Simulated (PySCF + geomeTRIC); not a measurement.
Species: [Zr(OH)4] (charge 0, multiplicity 1).

Problem. Give a relaxed geometry from PySCF + geomeTRIC with BP86-D3(BJ)/def2-SVP.

Solution. This is not unique; one that fits is the end point of this relaxation, one of several conformers.
Cartesian coordinates (Å) in one orientation:
```xyz
9

Zr     0.071    -0.119     0.019
O     -0.883    -0.545    -1.615
H     -1.384    -0.734    -2.418
O     -0.406    -1.394     1.402
H     -0.667    -2.012     2.095
O      1.981    -0.206    -0.308
H      2.927    -0.287    -0.479
O     -0.410     1.669     0.597
H     -0.608     2.565     0.897
```
